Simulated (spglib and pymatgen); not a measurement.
```cif
data_Na8O44Si16Ti4
_chemical_formula_sum 'Na8 Ti4 Si16 O44'
_space_group_name_H-M_alt 'I4/m'
_space_group_IT_number 87
_space_group_name_Hall '-I 4'
_cell_length_a 10.88620
_cell_length_b 10.88620
_cell_length_c 7.90135
_cell_angle_alpha 90.000
_cell_angle_beta 90.000
_cell_angle_gamma 90.000
loop_
_atom_site_label
_atom_site_type_symbol
_atom_site_symmetry_multiplicity
_atom_site_Wyckoff_symbol
_atom_site_fract_x
_atom_site_fract_y
_atom_site_fract_z
_atom_site_occupancy
Na1 Na 8 h 0.36610 0.31740 0.00000 1
Ti1 Ti 4 e 0.00000 0.00000 0.24380 1
Si1 Si 16 i 0.30850 0.01210 0.19250 1
O1 O 16 i 0.17750 0.04950 0.26860 1
O2 O 16 i 0.40150 0.13210 0.19030 1
O3 O 8 h 0.04210 0.30390 0.00000 1
O4 O 2 b 0.00000 0.00000 0.50000 1
O5 O 2 a 0.00000 0.00000 0.00000 1
```

**Question.** List the strongest reflections for Cu Kα radiation (λ = 1.54184 Å).

**Answer.** Simulated powder pattern, Cu Kα, λ = 1.54184 Å (kinematic, ideal powder, no thermal factors, no anomalous dispersion; the 30 strongest lines at most, above 1 %, up to 2θ = 90°):

```csv
2θ (°),I/Imax (%),hkl
16.28,100,(200)
21.44,26,(121)+(211)
22.51,87,(002)
23.11,41,(220)
25.88,80,(130)+(310)
27.04,100,(301)
27.91,42,(202)
32.48,12,(222)
34.56,73,(312)+(132)
34.97,62,(330)
36.93,9.6,(420)+(240)
38.88,21,(123)+(213)
43.68,13,(242)+(422)
45.71,27,(233)+(323)
45.94,23,(004)
46.36,13,(251)+(521)
47.23,14,(440)
47.52,11,(114)
50.29,25,(600)
53.22,12,(620)+(260)
54.70,23,(343)+(433)
57.47,9.9,(523)+(253)
60.10,12,(710)+(550)
61.42,9.6,(460)+(640)
64.29,20,(305)
65.27,12,(370)+(730)
66.28,16,(642)+(462)
69.99,18,(372)+(732)
76.52,11,(525)+(255)
85.83,8.9,(365)+(635)
```

The structure is the DFT-relaxed one (GGA, GGA+U or r2SCAN) of Materials Project entry mp-556283. Analysis: spglib and pymatgen, 0.01 Å.
